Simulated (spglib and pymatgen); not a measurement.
This cell was written in a non-standard basis with a shifted origin.

```
CELL_PARAMETERS angstrom
      6.26650     0.00000    -8.13236
      2.73050     4.09543     8.13236
      4.49850     0.00000     0.00000
ATOMIC_POSITIONS crystal
  Pr 0.66970 0.53123 0.31503
  Pr 0.76648 0.03123 0.89867
  Ru 0.07977 0.53123 0.61473
  Ru 0.35641 0.03123 0.59897
  Si 0.46135 0.03123 0.94456
  Si 0.06066 0.03123 0.97613
  Si 0.37552 0.53123 0.23757
  Si 0.97483 0.53123 0.26914
```

Problem. Find the space group, the conventional cell and the occupied Wyckoff positions.

Solution. Monoclinic, point group 2/m, Pearson symbol mP8; the primitive cell holds 8 atoms. Sites, in one of the equivalent choices of origin:

Space group P2₁/m (No. 11); a = 4.4985 Å, b = 4.0954 Å, c = 8.3223 Å, α = γ = 90.00°, β = 102.27°

```csv
atom,site,symmetry,x,y,z
Pr,2e,m,0.5902,0.2500,0.2016
Si,2e,m,0.3310,0.2500,0.5067
Si,2e,m,0.0382,0.7500,0.0926
Ru,2e,m,0.1196,0.7500,0.3883
```

Structure: Materials Project mp-31083, relaxed with DFT. Worked out with spglib and pymatgen to 0.01 Å.
